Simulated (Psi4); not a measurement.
H4InNO2, singlet, geometry from GFN2-xTB (such geometries of metal compounds can be far from the true shape) (core potentials on In); B3LYP/def2-TZVPP in Psi4.

Here is a job for Psi4.
```
memory 2 GB

molecule {
0 1
  In    0.01601742    0.00074837   -0.00171785
  O    -1.51060229   -1.06703828   -0.56667680
  H    -1.67387012   -1.81732254    0.00184106
  O     0.16212353    1.67218243   -0.97407856
  H    -0.55412476    1.72663241   -1.60794151
  N     1.22649071   -0.51103194    1.57204572
  H     1.95975043    0.18860236    1.62640415
  H     1.68578611   -1.39851176    1.38559408
}

set basis def2-tzvpp

energy('b3lyp')
print_variables()
```

What the program printed (banner, timings and long lists left out):

```
   => Loading Basis Set <=

    Name: DEF2-TZVPP
    Role: ORBITAL
    Keyword: BASIS

    !!!  WARNING: ECP capability is in beta. Please check occupations closely.  !!!

         ---------------------------------------------------------
                                   SCF
               by Justin Turney, Rob Parrish, Andy Simmonett
                          and Daniel G. A. Smith
                              RKS Reference
         ---------------------------------------------------------

  ==> Geometry <==

    Molecular point group: c1
    Full point group: C1

    Geometry (in Angstrom), charge = 0, multiplicity = 1:

       Center              X                  Y                   Z               Mass
    ------------   -----------------  -----------------  -----------------  -----------------
         IN           0.022838967821    -0.007124302579     0.006839010128   114.903878776000
         O           -1.503780742179    -1.074910952579    -0.558119939872    15.994914619570
         H           -1.667048572179    -1.825195212579     0.010397920128     1.007825032230
         O            0.168945077821     1.664309757421    -0.965521699872    15.994914619570
         H           -0.547303212179     1.718759737421    -1.599384649872     1.007825032230
         N            1.233312257821    -0.518904612579     1.580602580128    14.003074004430
         H            1.966571977821     0.180729687421     1.634961010128     1.007825032230
         H            1.692607657821    -1.406384432579     1.394150940128     1.007825032230

  Running in c1 symmetry.

  Rotational constants: A =      0.18066  B =      0.15014  C =      0.08254 [cm^-1]
  Rotational constants: A =   5415.96196  B =   4501.23191  C =   2474.52456 [MHz]
  Nuclear repulsion =  200.234139067126733

  Charge       = 0
  Multiplicity = 1
  Electrons    = 48
  Nalpha       = 24
  Nbeta        = 24

  ==> Algorithm <==

  SCF Algorithm Type is DF.
  DIIS enabled.
  MOM disabled.
  Fractional occupation disabled.
  Guess Type is SAD.
  Energy threshold   = 1.00e-06
  Density threshold  = 1.00e-06
  Integral threshold = 1.00e-12

  ==> Primary Basis <==

  Basis Set: DEF2-TZVPP
    Blend: DEF2-TZVPP
    Number of shells: 73
    Number of basis functions: 199
    Number of Cartesian functions: 227
    Spherical Harmonics?: true
    Max angular momentum: 3

  Core potential: DEF2-TZVPP
    Number of shells: 4
    Number of ECP primitives: 18
    Number of ECP core electrons: 28
    Max angular momentum: 3

  ==> DFT Potential <==

   => LibXC <=

    Version 7.1.2
    S. Lehtola, C. Steigemann, M. J. T. Oliveira, and M. A. L. Marques,  SoftwareX 7, 1–5 (2018) (10.1016/j.softx.2017.11.002)

   => Composite Functional: B3LYP <=

    B3LYP Hyb-GGA Exchange-Correlation Functional

    P. J. Stephens, F. J. Devlin, C. F. Chabalowski, and M. J. Frisch,  J. Phys. Chem. 98, 11623 (1994) (10.1021/j100096a001)

    Deriv               =              1
    GGA                 =           TRUE
    Meta                =          FALSE

    Exchange Hybrid     =           TRUE
    MP2 Hybrid          =          FALSE

   => Exchange Functionals <=

    0.0800   Slater exchange
    0.7200         Becke 88

   => Exact (HF) Exchange <=

    0.2000               HF

   => Correlation Functionals <=

    0.1900   Vosko, Wilk & Nusair (VWN5_RPA)
    0.8100   Lee, Yang & Parr

   => LibXC Density Thresholds  <==

    XC_HYB_GGA_XC_B3LYP:  1.00E-15

   => Molecular Quadrature <=

    Radial Scheme          =       TREUTLER
    Pruning Scheme         =           NONE
    Nuclear Scheme         =       TREUTLER

    Blocking Scheme        =         OCTREE
    BS radius alpha        =              1
    Pruning alpha          =              1
    Radial Points          =             75
    Spherical Points       =            302
    Total Points           =         174480
    Total Blocks           =           1348
    Max Points             =            256
    Max Functions          =            193
    Weights Tolerance      =       1.00E-15

   => Loading Basis Set <=

    Name: (DEF2-TZVPP AUX)
    Role: JKFIT
    Keyword: DF_BASIS_SCF

  ==> Integral Setup <==

  SCF_SUBTYPE=INCORE selected. In-core MEM_DF algorithm will be used.
  Using in-core AOs.

  ==> MemDFJK: Density-Fitted J/K Matrices <==

    J tasked:                   Yes
    K tasked:                   Yes
    wK tasked:                   No
    Algorithm:                 Core
    Schwarz Cutoff:           1E-12
    Mask sparsity (%):       7.8937
    Fitting Condition:        1E-10

   => Auxiliary Basis Set <=

  Basis Set: (DEF2-TZVPP AUX)
    Blend: DEF2-UNIVERSAL-JKFIT
    Number of shells: 145
    Number of basis functions: 521
    Number of Cartesian functions: 668
    Spherical Harmonics?: true
    Max angular momentum: 5

  Minimum eigenvalue in the overlap matrix is 1.0060718703E-03.
  Reciprocal condition number of the overlap matrix is 1.5288778726E-04.
    Using symmetric orthogonalization.

  ==> Pre-Iterations <==

  SCF Guess: Superposition of Atomic Densities via on-the-fly atomic UHF (no occupation information).

   -------------------------
    Irrep   Nso     Nmo
   -------------------------
     A        199     199
   -------------------------
    Total     199     199
   -------------------------

  ==> Iterations <==

                           Total Energy        Delta E     RMS |[F,P]|

   @DF-RKS iter SAD:  -396.28513528938214   -3.96285e+02   0.00000e+00
   @DF-RKS iter   1:  -397.10454212811203   -8.19407e-01   7.48190e-03 DIIS/ADIIS
   @DF-RKS iter   2:  -394.94134605318919    2.16320e+00   1.27247e-02 DIIS/ADIIS
   @DF-RKS iter   3:  -397.91167866314993   -2.97033e+00   1.48386e-03 DIIS/ADIIS
   @DF-RKS iter   4:  -397.93038197214503   -1.87033e-02   9.43325e-04 DIIS/ADIIS
   @DF-RKS iter   5:  -397.94089418315252   -1.05122e-02   4.42723e-04 DIIS/ADIIS
   @DF-RKS iter   6:  -397.94419968588295   -3.30550e-03   3.40303e-05 DIIS
   @DF-RKS iter   7:  -397.94421464545070   -1.49596e-05   9.15237e-06 DIIS
   @DF-RKS iter   8:  -397.94421543075805   -7.85307e-07   5.42660e-06 DIIS
   @DF-RKS iter   9:  -397.94421583394808   -4.03190e-07   1.23055e-06 DIIS
   @DF-RKS iter  10:  -397.94421585493308   -2.09850e-08   1.99733e-07 DIIS
  Energy and wave function converged.

  ==> Post-Iterations <==

   Electrons on quadrature grid:
      Ntotal   =   47.9999810269 ; deviation = -1.897e-05

    Orbital Energies [Eh]
    ---------------------

    Doubly Occupied:

[...]
    Virtual:

[...]
     199A    124.093470

    Final Occupation by Irrep:
              A
    DOCC [    24 ]
    NA   [    24 ]
    NB   [    24 ]

  @DF-RKS Final Energy:  -397.94421585493308

   => Energetics <=

    Nuclear Repulsion Energy =            200.2341390671267334
    One-Electron Energy =               -1019.0621391729647485
    Two-Electron Energy =                 455.3185568414799604
    DFT Exchange-Correlation Energy =     -34.4347725905750508
    Empirical Dispersion Energy =           0.0000000000000000
    VV10 Nonlocal Energy =                  0.0000000000000000
    Total Energy =                       -397.9442158549330770

Computation Completed

Properties will be evaluated at   0.000000,   0.000000,   0.000000 [a0]

Properties computed using the SCF density matrix

 Multipole Moments:

 ------------------------------------------------------------------------------------
     Multipole            Electronic (a.u.)      Nuclear  (a.u.)        Total (a.u.)
 ------------------------------------------------------------------------------------

 L = 1.  Multiply by 2.5417464519 to convert [e a0] to [Debye]
 Dipole X            :          0.6145662           -0.2287576            0.3858085
 Dipole Y            :          0.1798602           -0.7537029           -0.5738428
 Dipole Z            :         -0.6941810            0.8670619            0.1728808
 Magnitude           :                                                    0.7127633

 ------------------------------------------------------------------------------------

  Variable Map:
  ----------------------------------------------------------------------------
[...]
  Array Variable Map:
  ----------------------------------------------------------------------------
[...]
[...]
```
